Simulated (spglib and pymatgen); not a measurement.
Total pair distribution g(r) of the ideal crystal, all pairs weighted alike, broadened by a Gaussian of σ = 0.08 Å:

(r (Å), g(r)): (2.1, 0.00); (2.2, 0.04); (2.3, 0.79); (2.4, 3.22); (2.5, 2.78); (2.6, 0.53); (2.7, 0.69); (2.8, 3.95); (2.9, 5.23); (3.0, 2.05); (3.1, 0.39); (3.2, 0.03); (3.3, 0.00); (3.4, 0.00); (3.5, 0.00); (3.6, 0.00); (3.7, 0.00); (3.8, 0.00); (3.9, 0.00); (4.0, 0.04); (4.1, 0.61); (4.2, 2.25); (4.3, 1.89); (4.4, 1.81); (4.5, 2.88); (4.6, 1.13); (4.7, 0.26); (4.8, 1.48); (4.9, 2.72); (5.0, 1.05); (5.1, 0.08); (5.2, 0.01); (5.3, 0.17); (5.4, 1.04); (5.5, 1.50); (5.6, 1.48); (5.7, 1.89); (5.8, 0.82); (5.9, 0.10); (6.0, 0.00)

Problem. To which candidate does the pair distribution belong?
A. NiSn2Au, P-3m1 (No. 164), a = b = 4.1239 Å, c = 5.3125 Å, α = β = 90.00°, γ = 120.00°
B. LuNi4Au, F-43m (No. 216), a = b = c = 6.9176 Å, α = β = γ = 90.00°
C. Lu2AlNi2, Immm (No. 71), a = 4.1034 Å, b = 5.2730 Å, c = 8.0399 Å, α = β = γ = 90.00°

Solution. B, LuNi4Au, F-43m (No. 216), a = b = c = 6.9176 Å, α = β = γ = 90.00°

Other candidates: NiSn2Au, DFT-relaxed, Materials Project mp-1206638; Lu2AlNi2, DFT-relaxed, Materials Project mp-1070507.

Structure: Materials Project mp-1072381, relaxed with DFT. By spglib and pymatgen, symprec 0.01 Å.
